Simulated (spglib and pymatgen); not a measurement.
Space group Pnma (No. 62); a = 7.259 Å, b = 4.398 Å, c = 6.932 Å, α = β = γ = 90.00°

```csv
atom,site,symmetry,x,y,z
Sm,4c,.m.,0.0278,0.2500,0.1920
Co,4c,.m.,0.1487,0.7500,0.4292
Ge,4c,.m.,0.1940,0.2500,0.6072
```

In the conventional cell, repeated periodically, the Sm atom at (0.0278, 0.2500, 0.1920) of the first cell is removed; no atom relaxes.

Question: Give the symmetry of the changed crystal and its independent sites.

Answer: Monoclinic, point group m (order 2, from 8), Pearson symbol mP11. Sites in one of the equivalent settings:

Space group Pm (No. 6); a = 6.9319 Å, b = 4.3976 Å, c = 7.2594 Å, α = β = γ = 90.00°

```tsv
atom	site	symmetry	x	y	z
Sm	1a	m	0.8080	0.0000	0.9722
Sm	1b	m	0.3080	0.5000	0.5278
Sm	1a	m	0.6920	0.0000	0.4722
Co	1b	m	0.9292	0.5000	0.3513
Co	1a	m	0.0708	0.0000	0.6487
Co	1b	m	0.5708	0.5000	0.8513
Co	1a	m	0.4292	0.0000	0.1487
Ge	1b	m	0.8928	0.5000	0.6940
Ge	1a	m	0.1072	0.0000	0.3060
Ge	1b	m	0.6072	0.5000	0.1940
Ge	1a	m	0.3928	0.0000	0.8060
```

Coordinates from mp-20777 of the Materials Project (computed, not measured). Analysis: spglib and pymatgen, 0.01 Å.
